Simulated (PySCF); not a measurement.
Gas-phase reaction: 5 SiHCl + 2 F → SiCl2F2 + 2 SiH + H3SiSiCl3

Energies from PySCF (xtb for GFN2), thermal terms from the rigid-rotor harmonic-oscillator model, ideal gas at 1 bar. † marks an energy on the PBE0/def2-TZVP geometry and frequencies; other levels use their own. MP2 and CCSD(T) freeze the core. 6-31G* has spherical d functions here. Open shells (unrestricted): F (multiplicity 2), SiH (multiplicity 2); the rest are closed-shell singlets. GFN2 has no spin-polarisation term. Spin-orbit splitting is ignored; it lowers the true energy and changes the entropy of F, SiH. B3LYP is the form with VWN-RPA correlation. SiHCl, H3SiSiCl3: computed as isolated molecules; such fragments, hydroxides, amides, oligomers or adducts are transient or little studied in the gas. MP2 isn't extrapolated to the basis-set limit. CCSD(T) isn't extrapolated to the basis-set limit.

| level | ΔH°(298 K), kJ |
|---|---|
| B3LYP/6-31G* | ___ |
| B3LYP/def2-TZVP† | -1211 |
| BLYP/def2-TZVP† | -1175 |
| CCSD(T)/def2-SVP† | ___ |
| GFN2-xTB | ___ |
| M06-2X/def2-TZVP† | -1265 |
| MP2/def2-TZVPP† | -1364 |
| PBE/def2-SVP | -1256 |
| PBE/def2-TZVP† | -1264 |
| LDA/def2-TZVP† | -1453 |
| ωB97M-V/def2-TZVP† | ___ |

Complete the blanks.


- B3LYP/6-31G*, ΔH°(298 K), kJ: -1207
- CCSD(T)/def2-SVP†, ΔH°(298 K), kJ: -1185
- GFN2-xTB, ΔH°(298 K), kJ: -928
- ωB97M-V/def2-TZVP†, ΔH°(298 K), kJ: -1246
